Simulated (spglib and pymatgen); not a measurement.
Space group P6₂22 (No. 180); a = b = 5.276 Å, c = 9.445 Å, α = β = 90.00°, γ = 120.00°

```tsv
atom	site	symmetry	x	y	z
Mg	3c	222	0.5000	0.0000	0.0000
Mg	3b	222	0.0000	0.0000	0.1667
B	6j	..2	0.2058	0.6029	0.1667
Ir	6f	2..	0.5000	0.5000	0.0444
```

Question: Describe the stacking of atomic layers parallel to (110) and the surface mesh of an ideal cut.

Answer: Surface mesh 9.138 Å × 9.445 Å, angle 90.0°, area 86.31 Å². The stacking repeats (up to a lateral shift) every 2.638 Å. Layers (atoms within 0.1 Å grouped), per mesh:

```csv
layer,height (Å),atoms,gap to next (Å)
1,0.00,Ir4 Mg2,0.81
2,0.81,B2,0.50
3,1.32,B2 Ir2 Mg4,0.50
4,1.82,B2,0.81
```

Structure: Materials Project mp-569048, relaxed with DFT. By spglib and pymatgen, symprec 0.01 Å.
